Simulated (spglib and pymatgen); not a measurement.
Space group Pbca (No. 61); a = 7.897 Å, b = 15.236 Å, c = 8.228 Å, α = β = γ = 90.00°

```json
[
 {"atom": "Eu", "site": "8c", "symmetry": "1", "x": "0.2764", "y": "0.3907", "z": "0.0517"},
 {"atom": "I", "site": "8c", "symmetry": "1", "x": "0.1622", "y": "0.2974", "z": "0.3938"},
 {"atom": "I", "site": "8c", "symmetry": "1", "x": "0.4939", "y": "0.0341", "z": "0.2313"}
]
```

**Question.** With the formal charges Eu +2, I -1, give the electrostatic site potentials and the Ewald energy per formula unit.

**Answer.** Ewald energy -21.06 eV per EuI2 (-2032 kJ/mol). Potentials: Eu (8c) -13.57 V, I (8c at 0.162, 0.297, 0.394) 7.15 V, I (8c at 0.494, 0.034, 0.231) 7.85 V (zero of potential: the cell average). This is the point-charge term alone, without repulsion, polarisation or covalency.

Coordinates from mp-570799 of the Materials Project (computed, not measured). Worked out with spglib and pymatgen to 0.01 Å.
